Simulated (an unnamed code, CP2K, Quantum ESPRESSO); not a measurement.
## Y₃PbC (P1, 5 atoms in the cell) computed with different codes at matched settings

Self-consistent single point.

```
Y3PbC
1.0
    4.90953     0.00000     0.00000
    0.00000     4.90953     0.00000
    0.00000     0.00000     4.90953
Y Pb C
3 1 1
Direct
  0.49176   0.99014   0.50604
  0.00064   0.49111   0.49220
  0.50559   0.50635   0.99888
  0.99568   0.00249   0.00444
  0.50633   0.50992   0.49844
```

Shared settings, as the unnamed code writes them: kpoints.mp_grid.grid = 4 4 4; scf.occupations.method = gaussian; scf.occupations.width = 0.05 eV. Potentials and cutoffs stand in the table.

| code | model | pressure (GPa) | largest force (eV/Å) | cutoff |
|---|---|---|---|---|
| unnamed code | LDA (PW92), PAW files made with PBE | -4.63 | 0.635 | default |
| CP2K | LDA (Pade form), GPW, DZVP-MOLOPT-PBE-GTH basis, GTH-PBE potentials (POTENTIAL_UZH) | -2.10 | 0.682 | grid 500 Ry |
| Quantum ESPRESSO | LDA (PZ), GBRV 1.5 ultrasoft (LDA) pseudopotentials | -4.71 | 0.639 | 40 Ry |

Size of the force on each atom (eV/Å): Sizes of forces hide their directions.

```
code                 Y1     Y2     Y3    Pb4     C5
----------------  -----  -----  -----  -----  -----
unnamed           0.635  0.249  0.274  0.123  0.511
CP2K              0.682  0.281  0.303  0.137  0.543
Quantum ESPRESSO  0.639  0.249  0.274  0.123  0.514
```

On the unnamed code's run: spin-orbit coupling is off.

The spread over the programs that give each value: pressure within 2.61 GPa; largest force within 0.047 eV/Å.

CP2K uses small atom-centred bases, whose incompleteness enters pressures, forces and empty levels differently from a plane-wave cutoff. The unnamed code's pressure is given at a fixed set of plane waves, as the other plane-wave codes print theirs; with its correction for the finite basis it is -4.59 GPa. The same LDA comes in different parametrisations, which differ slightly. In the pressure, CP2K (by 2.57) lies more than 1 GPa from the median of the plane-wave programs.

The starting cell comes from a database of computed structures (which also holds hypothetical and non-ambient phases and stackings), without a prior relaxation at this level. Its atoms were displaced at random from the sites of space group no. 221.

Keys are those of the unnamed code.
